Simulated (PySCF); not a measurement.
(1-fluorocyclopropyl)methanol (C4H7FO), SMILES C(C1(F)CC1)O.

Geometry optimised at TPSSh-D3(BJ)/def2-SVP. The values are those of a single conformer.

Method: PySCF with TDDFT-CAM-B3LYP/def2-SVPD.

Vertical excitations. Gas-phase values at a fixed geometry.

```csv
state,energy (eV),λ (nm),f,main pairs
S1,7.44,167,0.006,"HOMO→LUMO 56 %, HOMO→LUMO+1 30 %"
S2,8.05,154,0.015,HOMO−1→LUMO 86 %
S3,8.24,150,0.017,"HOMO→LUMO+1 38 %, HOMO→LUMO 30 %, HOMO→LUMO+3 13 %, HOMO−2→LUMO 8 %"
S4,8.49,146,0.030,HOMO−1→LUMO+1 82 %
S5,8.66,143,0.016,"HOMO−2→LUMO 32 %, HOMO→LUMO+2 26 %, HOMO−1→LUMO+2 14 %, HOMO→LUMO+4 9 %"
S6,8.74,142,0.026,"HOMO−1→LUMO+3 28 %, HOMO−1→LUMO+4 16 %, HOMO−1→LUMO+2 12 %, HOMO−1→LUMO+1 10 %"
S7,8.82,141,0.030,"HOMO→LUMO+3 44 %, HOMO−2→LUMO 13 %, HOMO−2→LUMO+1 8 %, HOMO−1→LUMO+3 7 %"
S8,8.93,139,0.034,"HOMO−1→LUMO+2 40 %, HOMO→LUMO+2 27 %, HOMO−2→LUMO+1 9 %"
S9,8.95,139,0.016,"HOMO−1→LUMO+2 24 %, HOMO→LUMO+2 20 %, HOMO−1→LUMO+3 15 %, HOMO−2→LUMO 13 %"
S10,9.11,136,0.011,"HOMO−2→LUMO+1 35 %, HOMO→LUMO+4 29 %, HOMO−3→LUMO 7 %"
T1,7.10,175,0,"HOMO→LUMO 45 %, HOMO→LUMO+1 34 %"
T2,7.80,159,0,"HOMO−1→LUMO 65 %, HOMO−1→LUMO+4 12 %"
T3,8.08,153,0,"HOMO→LUMO 36 %, HOMO→LUMO+1 31 %, HOMO−2→LUMO 10 %, HOMO→LUMO+3 10 %"
T4,8.27,150,0,"HOMO−1→LUMO+1 53 %, HOMO−1→LUMO 14 %, HOMO−1→LUMO+3 11 %, HOMO−1→LUMO+4 9 %"
```
Triplets are in the Tamm–Dancoff approximation, which puts them higher than full response would, so one can lie above its singlet here.
